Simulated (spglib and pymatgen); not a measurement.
Space group Pnma (No. 62); a = 16.8589 Å, b = 6.6455 Å, c = 6.5406 Å, α = β = γ = 90.00°

```
atom  site  symmetry       x       y       z
----  ----  --------  ------  ------  ------
K       4c       .m.  0.2117  0.2500  0.4815
Eu      4c       .m.  0.4780  0.2500  0.2920
P       4c       .m.  0.0981  0.7500  0.2791
S       4c       .m.  0.3323  0.2500  0.0347
S       8d         1  0.1214  0.5017  0.1004
S       4c       .m.  0.0220  0.2500  0.6558
```

### Question
How many optical modes are there at Γ, of which symmetry, and which show in IR and Raman spectra?

### Answer
Point group mmm, 28 atoms in the primitive cell, 84 modes. Γ = 13Ag + 8B1g + 13B2g + 8B3g + 8Au + 13B1u + 8B2u + 13B3u. Acoustic: B1u + B2u + B3u. IR active: 12B1u + 7B2u + 12B3u. Raman active: 13Ag + 8B1g + 13B2g + 8B3g. Silent: 8Au. (Labels as in phonopy's character tables, standard setting.)

Structure: Materials Project mp-628735, relaxed with DFT. (spglib and pymatgen; tolerance 0.01 Å.)
